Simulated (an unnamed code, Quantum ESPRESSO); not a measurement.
# Screening and band shifts of Ga2O2, 1 layer, part 3 of 6

Aim: how Ga2O2, 1 layer screens a field along its normal, and what the field does to its bands.

Quantum ESPRESSO 7.5; plane-wave DFT, PBE, GBRV ultrasoft pseudopotentials; geometry and cross-check by the unnamed code with PAW datasets.

So far. Step 3 (Self-consistent run: no field): The run needed 13 iterations to bring the estimated error under 1e-09 Ry; the largest force on any atom, held or free, is 0.05 eV/Å. Step 4 (Potential by pp.x): The vacuum is flat to 0.1 meV/Å, so its level is well defined. Inside the slab the curve depends on the local part of the pseudopotentials; only the vacuum level has a meaning of its own.

### Step 5. Band structure: no field

A bands run reads the converged density and follows the path given under K_POINTS.

Input file f0.bands.in:

```
&control
  prefix = 'f0.bands'
  outdir = './out'
  pseudo_dir = './pseudo'
  calculation = 'bands'
  tefield = .true.
  dipfield = .true.
/
&system
  ibrav = 0
  nat = 4
  ntyp = 2
  ecutwfc = 40
  ecutrho = 200
  occupations = 'smearing'
  smearing = 'fd'
  degauss = 0.004
  edir = 3
  emaxpos = 0.97
  eopreg = 0.04
  eamp = 0.0
  nbnd = 31
/
&electrons
  conv_thr = 1e-07
  mixing_beta = 0.4
  electron_maxstep = 120
  mixing_mode = 'local-TF'
/
ATOMIC_SPECIES
  O   15.9990  o_pbe_v1.2.uspp.F.UPF
  Ga  69.7230  ga_pbe_v1.4.uspp.F.UPF
CELL_PARAMETERS angstrom
  3.09854417029834 -0.00000000000000 -0.00000000000000
  -1.54927208514917 2.68341796622654 -0.00000000000000
  -0.00000000000000 -0.00000000000000 21.09983285910000
ATOMIC_POSITIONS crystal
  O   0.333333333333 0.666666666667 0.405902183692
  Ga  0.000000000000 -0.000000000000 0.440653283074
  Ga  -0.000000000000 -0.000000000000 0.559346322207
  O   0.333333333333 0.666666666667 0.594098211026
K_POINTS crystal_b
4
  0.0000000000 0.0000000000 0.0000000000 14
  0.5000000000 0.0000000000 0.0000000000 14
  0.3333333333 0.3333333333 0.0000000000 14
  0.0000000000 0.0000000000 0.0000000000 1
```

Run with:

```console
$ cp -r out/f0.save out/f0.bands.save
$ cp out/f0.xml out/f0.bands.xml
$ OMP_NUM_THREADS=1 mpirun -n 4 pw.x -nk 4 -in f0.bands.in > f0.bands.out
```

Output:

```text
[banner, memory and clock lines left out]
Program PWSCF v.7.5 starts

          URL

     Presently no symmetry can be used with electric field

     Atomic positions and unit cell read from directory:
     ./out/f0.bands.save/

     G-vector sticks info

     bravais-lattice index     =            0
     lattice parameter (alat)  =       5.8554  a.u.
     unit-cell volume          =    1183.9180 (a.u.)^3
     number of atoms/cell      =            4
     number of atomic types    =            2
     number of electrons       =        50.00
     number of Kohn-Sham states=           31
     kinetic-energy cutoff     =      40.0000  Ry
     charge density cutoff     =     200.0000  Ry
     Exchange-correlation=  SLA  PW   PBX  PBC
                           (   1   4   3   4   0   0   0)

     celldm(1)=   5.855400  celldm(2)=   0.000000  celldm(3)=   0.000000
     celldm(4)=   0.000000  celldm(5)=   0.000000  celldm(6)=   0.000000

     crystal axes: (cart. coord. in units of alat)
               a(1) = (   1.000000  -0.000000  -0.000000 )
               a(2) = (  -0.500000   0.866025  -0.000000 )
               a(3) = (  -0.000000  -0.000000   6.809596 )

     reciprocal axes: (cart. coord. in units 2 pi/alat)
               b(1) = (  1.000000  0.577350  0.000000 )
               b(2) = (  0.000000  1.154701  0.000000 )
               b(3) = (  0.000000  0.000000  0.146852 )

     PseudoPot. # 1 for O  read from file:
     ./pseudo/o_pbe_v1.2.uspp.F.UPF
     Pseudo is Ultrasoft + core correction, Zval =  6.0
     Generated by new atomic code, or converted to UPF format
     Using radial grid of  737 points,  5 beta functions with:
                l(1) =   0
                l(2) =   0
                l(3) =   1
                l(4) =   1
                l(5) =   2
     Q(r) pseudized with  8 coefficients,  rinner =    0.900   0.900   0.900
                                                       0.900   0.900

     PseudoPot. # 2 for Ga read from file:
     ./pseudo/ga_pbe_v1.4.uspp.F.UPF
     Pseudo is Ultrasoft + core correction, Zval = 19.0
     Generated by new atomic code, or converted to UPF format
     Using radial grid of  871 points,  6 beta functions with:
                l(1) =   0
                l(2) =   0
                l(3) =   1
                l(4) =   1
                l(5) =   2
                l(6) =   2
     Q(r) pseudized with  8 coefficients,  rinner =    1.250   1.250   1.250
                                                       1.250   1.250

     atomic species   valence    mass     pseudopotential
     O                 6.00    15.99900     O ( 1.00)
     Ga               19.00    69.72300     Ga( 1.00)

     No symmetry found

   Cartesian axes

     site n.     atom                  positions (alat units)
         1        O      tau(   1) = (  -0.0000000   0.5773503   2.7640297  )
         2        Ga     tau(   2) = (   0.0000000  -0.0000000   3.0006707  )
         3        Ga     tau(   3) = (   0.0000000   0.0000000   3.8089223  )
         4        O      tau(   4) = (  -0.0000000   0.5773503   4.0455686  )

     number of k points=    43  Fermi-Dirac smearing, width (Ry)=  0.0040
                       cart. coord. in units 2pi/alat
        k(    1) = (   0.0000000   0.0000000   0.0000000), wk =   0.0465116
        k(    2) = (   0.0357143   0.0206197   0.0000000), wk =   0.0465116
        k(    3) = (   0.0714286   0.0412393   0.0000000), wk =   0.0465116
        k(    4) = (   0.1071429   0.0618590   0.0000000), wk =   0.0465116
        k(    5) = (   0.1428571   0.0824786   0.0000000), wk =   0.0465116
        k(    6) = (   0.1785714   0.1030983   0.0000000), wk =   0.0465116
        k(    7) = (   0.2142857   0.1237179   0.0000000), wk =   0.0465116
        k(    8) = (   0.2500000   0.1443376   0.0000000), wk =   0.0465116
        k(    9) = (   0.2857143   0.1649572   0.0000000), wk =   0.0465116
        k(   10) = (   0.3214286   0.1855769   0.0000000), wk =   0.0465116
        k(   11) = (   0.3571429   0.2061965   0.0000000), wk =   0.0465116
        k(   12) = (   0.3928571   0.2268162   0.0000000), wk =   0.0465116
        k(   13) = (   0.4285714   0.2474358   0.0000000), wk =   0.0465116
        k(   14) = (   0.4642857   0.2680555   0.0000000), wk =   0.0465116
        k(   15) = (   0.5000000   0.2886751   0.0000000), wk =   0.0465116
        k(   16) = (   0.4880952   0.3092948   0.0000000), wk =   0.0465116
        k(   17) = (   0.4761905   0.3299144   0.0000000), wk =   0.0465116
        k(   18) = (   0.4642857   0.3505341   0.0000000), wk =   0.0465116
        k(   19) = (   0.4523810   0.3711537   0.0000000), wk =   0.0465116
        k(   20) = (   0.4404762   0.3917734   0.0000000), wk =   0.0465116
        k(   21) = (   0.4285714   0.4123930   0.0000000), wk =   0.0465116
        k(   22) = (   0.4166667   0.4330127   0.0000000), wk =   0.0465116
        k(   23) = (   0.4047619   0.4536324   0.0000000), wk =   0.0465116
        k(   24) = (   0.3928571   0.4742520   0.0000000), wk =   0.0465116
        k(   25) = (   0.3809524   0.4948717   0.0000000), wk =   0.0465116
        k(   26) = (   0.3690476   0.5154913   0.0000000), wk =   0.0465116
        k(   27) = (   0.3571429   0.5361110   0.0000000), wk =   0.0465116
        k(   28) = (   0.3452381   0.5567306   0.0000000), wk =   0.0465116
        k(   29) = (   0.3333333   0.5773503   0.0000000), wk =   0.0465116
        k(   30) = (   0.3095238   0.5361110   0.0000000), wk =   0.0465116
        k(   31) = (   0.2857143   0.4948717   0.0000000), wk =   0.0465116
        k(   32) = (   0.2619048   0.4536324   0.0000000), wk =   0.0465116
        k(   33) = (   0.2380952   0.4123930   0.0000000), wk =   0.0465116
        k(   34) = (   0.2142857   0.3711537   0.0000000), wk =   0.0465116
        k(   35) = (   0.1904762   0.3299144   0.0000000), wk =   0.0465116
        k(   36) = (   0.1666667   0.2886751   0.0000000), wk =   0.0465116
        k(   37) = (   0.1428571   0.2474358   0.0000000), wk =   0.0465116
        k(   38) = (   0.1190476   0.2061965   0.0000000), wk =   0.0465116
        k(   39) = (   0.0952381   0.1649572   0.0000000), wk =   0.0465116
        k(   40) = (   0.0714286   0.1237179   0.0000000), wk =   0.0465116
        k(   41) = (   0.0476190   0.0824786   0.0000000), wk =   0.0465116
        k(   42) = (   0.0238095   0.0412393   0.0000000), wk =   0.0465116
        k(   43) = (   0.0000000   0.0000000   0.0000000), wk =   0.0465116

     Dense  grid:    56573 G-vectors     FFT dimensions: (  27,  27, 180)

     Smooth grid:    40475 G-vectors     FFT dimensions: (  24,  24, 162)

     Check: negative core charge=   -0.000001

[...]
-15.8812 -15.8544 -15.7830 -15.7319 -15.7221 -15.6495 -15.5774 -15.4583
   -15.1873 -15.0675  -9.0763  -8.4775  -6.2362  -5.9266  -5.1379  -4.5016
    -2.5200   0.9458   3.6529   4.6970   5.1294   6.3092   7.8963

          k = 0.4167 0.4330 0.0000 (  5072 PWs)   bands (ev):

   -95.2902 -95.2895 -95.2891 -95.2883 -95.2653 -95.2538 -20.3320 -20.3103
   -15.8780 -15.8573 -15.7821 -15.7339 -15.7140 -15.6584 -15.5838 -15.4596
   -15.1631 -15.0500  -9.0205  -8.4254  -6.4238  -6.1020  -5.0909  -4.4846
    -2.4902   1.0487   3.7765   4.7506   4.8388   6.3945   7.9186

          k = 0.4048 0.4536 0.0000 (  5072 PWs)   bands (ev):

   -95.2901 -95.2895 -95.2893 -95.2884 -95.2653 -95.2538 -20.3253 -20.3040
   -15.8788 -15.8554 -15.7811 -15.7359 -15.7047 -15.6672 -15.5906 -15.4609
   -15.1390 -15.0322  -8.9597  -8.3687  -6.6120  -6.2790  -5.0432  -4.4683
    -2.4598   1.1467   3.8882   4.4004   4.9965   6.4799   7.9369

          k = 0.3929 0.4743 0.0000 (  5066 PWs)   bands (ev):

   -95.2901 -95.2894 -95.2893 -95.2885 -95.2652 -95.2538 -20.3186 -20.2978
   -15.8821 -15.8502 -15.7801 -15.7376 -15.6951 -15.6756 -15.5976 -15.4623
   -15.1161 -15.0150  -8.8963  -8.3095  -6.7934  -6.4502  -4.9959  -4.4530
    -2.4305   1.2342   3.9861   4.0887   5.1582   6.5595   7.9486

          k = 0.3810 0.4949 0.0000 (  5068 PWs)   bands (ev):

   -95.2900 -95.2895 -95.2893 -95.2886 -95.2653 -95.2537 -20.3124 -20.2920
   -15.8858 -15.8446 -15.7788 -15.7389 -15.6854 -15.6834 -15.6047 -15.4636
   -15.0953 -14.9991  -8.8335  -8.2509  -6.9603  -6.6082  -4.9511  -4.4393
    -2.4040   1.3061   3.8248   4.0697   5.3092   6.6291   7.9546

          k = 0.3690 0.5155 0.0000 (  5076 PWs)   bands (ev):

   -95.2900 -95.2896 -95.2893 -95.2887 -95.2653 -95.2538 -20.3070 -20.2869
   -15.8888 -15.8396 -15.7774 -15.7398 -15.6900 -15.6762 -15.6114 -15.4646
   -15.0776 -14.9855  -8.7759  -8.1972  -7.1042  -6.7445  -4.9109  -4.4276
    -2.3820   1.3581   3.6168   4.1386   5.4344   6.6858   7.9602

          k = 0.3571 0.5361 0.0000 (  5068 PWs)   bands (ev):

   -95.2899 -95.2897 -95.2892 -95.2888 -95.2653 -95.2537 -20.3027 -20.2829
   -15.8910 -15.8359 -15.7758 -15.7403 -15.6950 -15.6685 -15.6172 -15.4655
   -15.0639 -14.9750  -8.7293  -8.1540  -7.2157  -6.8502  -4.8782  -4.4185
    -2.3659   1.3887   3.4705   4.1919   5.5227   6.7276   7.9725

          k = 0.3452 0.5567 0.0000 (  5070 PWs)   bands (ev):

   -95.2898 -95.2896 -95.2891 -95.2889 -95.2653 -95.2538 -20.2999 -20.2802
   -15.8923 -15.8337 -15.7746 -15.7405 -15.6982 -15.6631 -15.6213 -15.4660
   -15.0552 -14.9681  -8.6994  -8.1266  -7.2863  -6.9169  -4.8562  -4.4127
    -2.3565   1.4010   3.3867   4.2268   5.5704   6.7534   7.9922

          k = 0.3333 0.5774 0.0000 (  5082 PWs)   bands (ev):

   -95.2898 -95.2897 -95.2891 -95.2890 -95.2654 -95.2538 -20.2989 -20.2793
   -15.8927 -15.8331 -15.7742 -15.7406 -15.6993 -15.6612 -15.6228 -15.4661
   -15.0521 -14.9658  -8.6896  -8.1177  -7.3101  -6.9394  -4.8481  -4.4106
    -2.3535   1.4027   3.3606   4.2394   5.5835   6.7622   8.0049

          k = 0.3095 0.5361 0.0000 (  5084 PWs)   bands (ev):

   -95.2900 -95.2896 -95.2891 -95.2888 -95.2653 -95.2538 -20.3035 -20.2836
   -15.8914 -15.8351 -15.7760 -15.7408 -15.6959 -15.6668 -15.6191 -15.4658
   -15.0655 -14.9761  -8.7179  -8.1402  -7.2233  -6.8593  -4.8860  -4.4199
    -2.3616   1.4174   3.4450   4.1798   5.5621   6.7249   7.8954

          k = 0.2857 0.4949 0.0000 (  5074 PWs)   bands (ev):

   -95.2900 -95.2895 -95.2892 -95.2886 -95.2653 -95.2538 -20.3188 -20.2979
   -15.8885 -15.8398 -15.7799 -15.7425 -15.6894 -15.6772 -15.6140 -15.4663
   -15.1068 -15.0075  -8.7586  -8.1608  -7.0048  -6.6617  -5.0078  -4.4498
    -2.3731   1.5029   3.6516   3.9911   5.5645   6.6066   7.5608

          k = 0.2619 0.4536 0.0000 (  5076 PWs)   bands (ev):

   -95.2900 -95.2893 -95.2893 -95.2885 -95.2653 -95.2538 -20.3461 -20.3234
   -15.8858 -15.8452 -15.7834 -15.7472 -15.6882 -15.6842 -15.6103 -15.4710
   -15.1745 -15.0575  -8.7599  -8.1244  -6.7136  -6.4010  -5.2060  -4.5017
    -2.3744   1.6867   3.6912   3.9295   5.6345   6.4055   7.1366

          k = 0.2381 0.4124 0.0000 (  5082 PWs)   bands (ev):

   -95.2901 -95.2893 -95.2891 -95.2883 -95.2653 -95.2539 -20.3864 -20.3610
   -15.8859 -15.8495 -15.7850 -15.7563 -15.6989 -15.6826 -15.6073 -15.4833
   -15.2625 -15.1192  -8.7044  -8.0067  -6.3904  -6.1109  -5.4468  -4.5744
    -2.3660   1.9680   3.3160   4.2382   5.7719   6.1499   6.7111

          k = 0.2143 0.3712 0.0000 (  5084 PWs)   bands (ev):

   -95.2900 -95.2892 -95.2890 -95.2882 -95.2652 -95.2539 -20.4391 -20.4100
   -15.8909 -15.8514 -15.7846 -15.7703 -15.7102 -15.6848 -15.6045 -15.5051
   -15.3613 -15.1830  -8.6028  -7.8031  -6.0781  -5.8124  -5.6653  -4.6637
    -2.3586   2.3377   2.8921   4.5055   5.9296   5.9661   6.3184

          k = 0.1905 0.3299 0.0000 (  5062 PWs)   bands (ev):

   -95.2897 -95.2889 -95.2888 -95.2879 -95.2652 -95.2539 -20.5027 -20.4690
   -15.9007 -15.8525 -15.7888 -15.7827 -15.7254 -15.6895 -15.6021 -15.5326
   -15.4606 -15.2409  -8.4885  -7.5202  -5.9710  -5.6307  -5.5220  -4.7623
    -2.3637   2.4356   2.7841   4.5787   5.9082   5.9208   6.2709

          k = 0.1667 0.2887 0.0000 (  5052 PWs)   bands (ev):

   -95.2895 -95.2887 -95.2886 -95.2877 -95.2653 -95.2540 -20.5745 -20.5354
   -15.9131 -15.8569 -15.8103 -15.7796 -15.7493 -15.6949 -15.6013 -15.5559
   -15.5508 -15.2897  -8.4095  -7.1715  -6.0138  -5.3554  -5.2565  -4.8571
    -2.3885   1.9579   3.2763   4.4194   5.5667   5.9098   6.1789

          k = 0.1429 0.2474 0.0000 (  5044 PWs)   bands (ev):

   -95.2891 -95.2885 -95.2884 -95.2876 -95.2653 -95.2540 -20.6506 -20.6056
   -15.9264 -15.8681 -15.8333 -15.7835 -15.7763 -15.6993 -15.6242 -15.6021
   -15.5669 -15.3308  -8.4055  -6.7763  -5.9328  -5.0853  -5.0664  -4.8953
    -2.4351   1.4687   3.6095   4.3681   5.2421   5.4490   6.1504

          k = 0.1190 0.2062 0.0000 (  5026 PWs)   bands (ev):

   -95.2889 -95.2883 -95.2880 -95.2873 -95.2653 -95.2540 -20.7263 -20.6753
   -15.9387 -15.8866 -15.8562 -15.8222 -15.7766 -15.7028 -15.6737 -15.6004
   -15.5688 -15.3665  -8.4765  -6.3645  -5.7114  -5.0619  -4.8515  -4.7540
    -2.5026   0.9774   3.4272   4.8688   4.9486   5.0541   5.7969

          k = 0.0952 0.1650 0.0000 (  5008 PWs)   bands (ev):

   -95.2885 -95.2882 -95.2876 -95.2872 -95.2653 -95.2542 -20.7967 -20.7401
   -15.9488 -15.9087 -15.8775 -15.8582 -15.7881 -15.7070 -15.6931 -15.5945
   -15.5677 -15.3983  -8.5895  -5.9918  -5.3930  -5.0486  -4.6611  -4.5913
    -2.5887   0.4954   3.0812   4.6957   4.7233   5.4800   5.6097

          k = 0.0714 0.1237 0.0000 (  5008 PWs)   bands (ev):

   -95.2883 -95.2883 -95.2873 -95.2871 -95.2653 -95.2541 -20.8571 -20.7957
   -15.9557 -15.9299 -15.8959 -15.8871 -15.8085 -15.7064 -15.6960 -15.5855
   -15.5658 -15.4264  -8.7082  -5.7521  -5.0345  -4.9033  -4.5157  -4.4615
    -2.6902   0.0406   2.7366   4.4680   4.4916   5.2348   5.8482

          k = 0.0476 0.0825 0.0000 (  5007 PWs)   bands (ev):

   -95.2883 -95.2882 -95.2871 -95.2871 -95.2652 -95.2542 -20.9035 -20.8383
   -15.9593 -15.9466 -15.9103 -15.9073 -15.8280 -15.7015 -15.6961 -15.5754
   -15.5642 -15.4500  -8.8074  -5.6669  -4.6934  -4.6372  -4.4141  -4.3693
    -2.7998  -0.3555   2.4466   4.2855   4.3421   5.0571   5.7123

          k = 0.0238 0.0412 0.0000 (  5031 PWs)   bands (ev):

   -95.2883 -95.2882 -95.2871 -95.2871 -95.2652 -95.2543 -20.9326 -20.8651
   -15.9604 -15.9570 -15.9195 -15.9190 -15.8414 -15.6972 -15.6957 -15.5666
   -15.5632 -15.4669  -8.8720  -5.6501  -4.4349  -4.3938  -4.3543  -4.3145
    -2.8972  -0.6403   2.2516   4.1761   4.2509   4.9503   5.6297

          k = 0.0000 0.0000 0.0000 (  5007 PWs)   bands (ev):

   -95.2882 -95.2882 -95.2870 -95.2870 -95.2651 -95.2542 -20.9426 -20.8742
   -15.9606 -15.9606 -15.9227 -15.9227 -15.8462 -15.6956 -15.6956 -15.5628
   -15.5628 -15.4733  -8.8943  -5.6487  -4.3346  -4.3346  -4.2964  -4.2964
    -2.9396  -0.7468   2.1826   4.1396   4.2203   4.9147   5.6020

     XML data file, pseudopotentials, collected wavefunctions

[key lines of the parts left out:]
Dipole field         -0.0000 Ry au,
```

Band numbers count within the set of bands kept for display. The electronic bands at the labelled points (eV, zero at the highest filled level of the SCF mesh; v1 is the highest filled band, c1 the lowest empty one):

```csv
point,v4,v3,v2,v1,c1,c2,c3,c4
Γ,-1.98,-1.94,-1.94,-0.59,1.61,4.54,6.49,6.57
halfway,-2.64,-2.54,-2.46,-0.09,3.77,5.36,7.06,7.58
M,-3.07,-2.94,-2.23,-0.27,2.90,5.47,6.68,8.30
halfway,-3.75,-2.74,-2.13,-0.14,3.40,6.13,7.10,7.19
K,-4.59,-2.49,-2.06,0.00,3.76,5.71,6.59,7.94
halfway,-3.00,-2.90,-2.50,-0.03,4.31,5.63,6.77,7.92
Γ,-1.98,-1.94,-1.94,-0.59,1.61,4.54,6.49,6.57
```

Along this path the valence top lies at K and the conduction bottom at Γ.

### Step 6. SCF with pw.x: field 0.1 V/Å

eamp is the field in Hartree atomic units (1 a.u. = 51.42 V/Å). With dipfield on, it is the field in the vacuum beside an isolated sheet. The run starts from the density of the one before.

Input file f1.in:

```
&control
  prefix = 'f1'
  outdir = './out'
  pseudo_dir = './pseudo'
  calculation = 'scf'
  tprnfor = .true.
  tefield = .true.
  dipfield = .true.
/
&system
  ibrav = 0
  nat = 4
  ntyp = 2
  ecutwfc = 40
  ecutrho = 200
  occupations = 'smearing'
  smearing = 'fd'
  degauss = 0.004
  edir = 3
  emaxpos = 0.97
  eopreg = 0.04
  eamp = 0.00194469
/
&electrons
  conv_thr = 1e-09
  mixing_beta = 0.4
  electron_maxstep = 120
  mixing_mode = 'plain'
  startingpot = 'file'
/
ATOMIC_SPECIES
  O   15.9990  o_pbe_v1.2.uspp.F.UPF
  Ga  69.7230  ga_pbe_v1.4.uspp.F.UPF
CELL_PARAMETERS angstrom
  3.09854417029834 -0.00000000000000 -0.00000000000000
  -1.54927208514917 2.68341796622654 -0.00000000000000
  -0.00000000000000 -0.00000000000000 21.09983285910000
ATOMIC_POSITIONS crystal
  O   0.333333333333 0.666666666667 0.405902183692
  Ga  0.000000000000 -0.000000000000 0.440653283074
  Ga  -0.000000000000 -0.000000000000 0.559346322207
  O   0.333333333333 0.666666666667 0.594098211026
K_POINTS automatic
  12 12 1 0 0 0
```

Run with:

```console
$ cp -r out/f0.save out/f1.save
$ OMP_NUM_THREADS=1 mpirun -n 4 pw.x -nk 4 -in f1.in > f1.out
```

Output:

```text
[banner, memory and clock lines left out]
Program PWSCF v.7.5 starts
[...]
number of electrons       =        50.00
     number of Kohn-Sham states=           30
     kinetic-energy cutoff     =      40.0000  Ry
     charge density cutoff     =     200.0000  Ry
[...]
number of k points=    74  Fermi-Dirac smearing, width (Ry)=  0.0040
[...]
Dense  grid:    56573 G-vectors     FFT dimensions: (  27,  27, 180)
[...]
The initial density is read from file :
[...]
negative rho (up, down):  4.681E-04 0.000E+00
[...]
Starting wfcs are   32 randomized atomic wfcs
[...]
negative rho (up, down):  4.678E-04 0.000E+00
[...]
estimated scf accuracy    <       0.00332980 Ry
[...]
negative rho (up, down):  4.679E-04 0.000E+00
[...]
estimated scf accuracy    <       0.01553962 Ry
[...]
negative rho (up, down):  4.679E-04 0.000E+00
[...]
estimated scf accuracy    <       0.00000090 Ry
[...]
negative rho (up, down):  4.679E-04 0.000E+00
[...]
estimated scf accuracy    <       0.00000061 Ry
[...]
negative rho (up, down):  4.680E-04 0.000E+00
[...]
estimated scf accuracy    <       0.00000006 Ry
[...]
negative rho (up, down):  4.680E-04 0.000E+00
[...]
estimated scf accuracy    <       0.00000003 Ry
[...]
negative rho (up, down):  4.680E-04 0.000E+00
[...]
estimated scf accuracy    <          2.5E-09 Ry
[...]
negative rho (up, down):  4.680E-04 0.000E+00
[...]
Computed dipole along edir(3) :
        Dipole                0.0427 Ry au,          0.1085 Debye
        Dipole field          0.0005 Ry au,
        E field amplitude [Ha a.u.]:  1.9447E-03
        Potential amp.        0.1142 Ry
        Total length         38.2780 bohr
[...]
the Fermi energy is    -1.4328 ev
!    total energy              =    -895.40950089 Ry
     estimated scf accuracy    <          1.1E-10 Ry
     smearing contrib. (-TS)   =      -0.00000000 Ry
     internal energy E=F+TS    =    -895.40950089 Ry
[...]
one-electron contribution =   -4683.08782045 Ry
     hartree contribution      =    2344.99461188 Ry
     xc contribution           =    -111.81456849 Ry
     ewald contribution        =    1554.49842283 Ry
     electric field correction =      -0.00014667 Ry
     convergence has been achieved in   8 iterations
     negative rho (up, down):  4.680E-04 0.000E+00
[...]
Total force =     0.004461     Total SCF correction =     0.000080
[...]
```

This step gave:

| Property | Result |
| --- | --- |
| free energy | -12182.6669 eV |
| Fermi energy | -1.433 eV |
| dipole along the normal | 0.02259 e·Å |
| valence top, on the run's zero | -2.338 eV |
| conduction bottom, on the run's zero | -0.7311 eV |

The dipole goes from -0.0000 to 0.0226 e Å, 0.2259 e Å per V/Å.

### Step 7. Electrostatic potential

Input file f1.pot.in:

```
&inputpp
  prefix = 'f1'
  outdir = './out'
  filplot = 'f1.pot.dat'
  plot_num = 11
/
```

Run with:

```console
$ OMP_NUM_THREADS=1 mpirun -n 4 pp.x -in f1.pot.in > f1.pot.out
```

Numbers from this step:

| Property | Result |
| --- | --- |
| slope of the potential above | 0.1000 eV/Å |
| upper vacuum line continued to the top atoms, over the valence top | 6.895 eV |
| slope of the potential below | 0.09997 eV/Å |
| lower vacuum line continued to the bottom atoms, over the valence top | 6.990 eV |

The slope in the vacuum is 0.100 eV/Å for an applied 0.10 V/Å, as it should be.

[end of part 3 of 6]

[Logs are printed without paths, hosts, clocks, repeated set-up lines and the standing remarks that a program may print on its own settings, such as how far it seeks lower states.]

[Hosts, paths, dates, database ids (printed as entryN), source tags and the programs' standing remarks are cut or masked in the printed files.]

[Maps of the electrostatic potential energy from the unnamed code leave out the sawtooth potential of an applied field or a dipole correction, so their vacuum need not be flat; planar profiles and work functions include it.]
